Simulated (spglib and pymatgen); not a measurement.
Simulated powder pattern, Co Kα, λ = 1.79026 Å (kinematic, ideal powder, no thermal factors, no anomalous dispersion; the 14 strongest lines at most, above 1 %, up to 2θ = 90°):

```json
[
 {"2θ (°)": "14.61", "I/Imax (%)": "41"},
 {"2θ (°)": "17.97", "I/Imax (%)": "42"},
 {"2θ (°)": "18.62", "I/Imax (%)": "80"},
 {"2θ (°)": "20.40", "I/Imax (%)": "100"},
 {"2θ (°)": "27.23", "I/Imax (%)": "90"},
 {"2θ (°)": "28.46", "I/Imax (%)": "87"},
 {"2θ (°)": "29.46", "I/Imax (%)": "41"},
 {"2θ (°)": "29.61", "I/Imax (%)": "43"},
 {"2θ (°)": "31.19", "I/Imax (%)": "55"},
 {"2θ (°)": "31.42", "I/Imax (%)": "66"},
 {"2θ (°)": "31.51", "I/Imax (%)": "49"},
 {"2θ (°)": "33.74", "I/Imax (%)": "53"},
 {"2θ (°)": "34.81", "I/Imax (%)": "37"},
 {"2θ (°)": "46.15", "I/Imax (%)": "44"}
]
```

**Question.** Which structure gives this pattern?
A) CsSbH4O5, P-1 (No. 2), a = 6.7509 Å, b = 6.7803 Å, c = 7.5970 Å, α = 90.30°, β = 109.97°, γ = 113.63°
B) Cs3H(SeO4)2, Cc (No. 9), a = 16.4541 Å, b = 6.5114 Å, c = 11.2180 Å, α = γ = 90.00°, β = 102.27°
C) CsSbWO6, Imma (No. 74), a = 7.3274 Å, b = 7.4339 Å, c = 10.5021 Å, α = β = γ = 90.00°
D) Cs2Sb2OF10, P2/c (No. 13), a = 7.5968 Å, b = 5.4652 Å, c = 14.2733 Å, α = γ = 90.00°, β = 100.60°

**Answer.** A, CsSbH4O5, P-1 (No. 2), a = 6.7509 Å, b = 6.7803 Å, c = 7.5970 Å, α = 90.30°, β = 109.97°, γ = 113.63°

Other candidates: Cs3H(SeO4)2, DFT-relaxed, Materials Project mp-1226195; Cs2Sb2OF10, DFT-relaxed, Materials Project mp-572332; CsSbWO6, DFT-relaxed, Materials Project mp-1540169.

Structure: Materials Project mp-1192790, relaxed with DFT. Analysis: spglib and pymatgen, 0.01 Å.
